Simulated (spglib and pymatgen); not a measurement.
```cif
data_La4Pt4Si8
_chemical_formula_sum 'La4 Si8 Pt4'
_space_group_name_H-M_alt 'Cmcm'
_space_group_IT_number 63
_space_group_name_Hall '-C 2c 2'
_cell_length_a 4.34966
_cell_length_b 16.91551
_cell_length_c 4.27335
_cell_angle_alpha 90.000
_cell_angle_beta 90.000
_cell_angle_gamma 90.000
loop_
_space_group_symop_operation_xyz
  'x, y, z'
  '-x, -y, -z'
  '-x, -y, z+1/2'
  'x, y, -z+1/2'
  'x, -y, -z'
  '-x, y, z'
  '-x, y, -z+1/2'
  'x, -y, z+1/2'
  'x+1/2, y+1/2, z'
  '-x+1/2, -y+1/2, -z'
  '-x+1/2, -y+1/2, z+1/2'
  'x+1/2, y+1/2, -z+1/2'
  'x+1/2, -y+1/2, -z'
  '-x+1/2, y+1/2, z'
  '-x+1/2, y+1/2, -z+1/2'
  'x+1/2, -y+1/2, z+1/2'
loop_
_atom_site_label
_atom_site_type_symbol
_atom_site_symmetry_multiplicity
_atom_site_Wyckoff_symbol
_atom_site_fract_x
_atom_site_fract_y
_atom_site_fract_z
_atom_site_occupancy
La1 La 4 c 0.00000 0.10535 0.75000 1
Si1 Si 4 c 0.00000 0.24957 0.25000 1
Si2 Si 4 c 0.00000 0.53601 0.25000 1
Pt1 Pt 4 c 0.00000 0.68048 0.25000 1
```

Q: Decompose the zone-centre vibrations into irreducible representations and say which are IR or Raman active.

A: Point group mmm, 8 atoms in the primitive cell, 24 modes. Γ = 4Ag + 4B1g + 4B3g + 4B1u + 4B2u + 4B3u. Acoustic: B1u + B2u + B3u. IR active: 3B1u + 3B2u + 3B3u. Raman active: 4Ag + 4B1g + 4B3g. Silent: none. (Labels as in phonopy's character tables, standard setting.)

Structure: Materials Project mp-4283, relaxed with DFT. Worked out with spglib and pymatgen to 0.01 Å.
